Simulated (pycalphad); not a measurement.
**Phase fractions of W-3.234Al (wt.%)**

Computed with pycalphad from the COST 507 light-alloy database (1999), at 1 atm. No gas phase is included, though pure Al would boil below 3050 K. The database dates from 1999; later assessments differ in places, in temperatures and in the compounds included. Amounts are mole fractions of atoms. Diffusion is slow at the low end, where real alloys seldom reach equilibrium.

```
T (K)    bcc  liquid   AL2W   AL4W
-----  -----  ------  -----  -----
3050   0.726   0.274      -      -
2900   0.752   0.248      -      -
2750   0.772   0.228      -      -
2600   0.789   0.211      -      -
2450   0.804   0.196      -      -
2300   0.819   0.181      -      -
2150   0.836   0.164      -      -
2000   0.856   0.144      -      -
1850   0.859       -  0.141      -
1700   0.895       -  0.105      -
1550   0.954       -      -  0.046
1400   0.918       -      -  0.082
1250   0.889       -      -  0.111
1100   0.865       -      -  0.135
950    0.844       -      -  0.156
800    0.825       -      -  0.175
650    0.807       -      -  0.193
500    0.791       -      -  0.209
```

Database names, with the compositions (at.%) that they take in these runs: AL2W: Al 67 W 33; AL4W: Al 80 W 20.
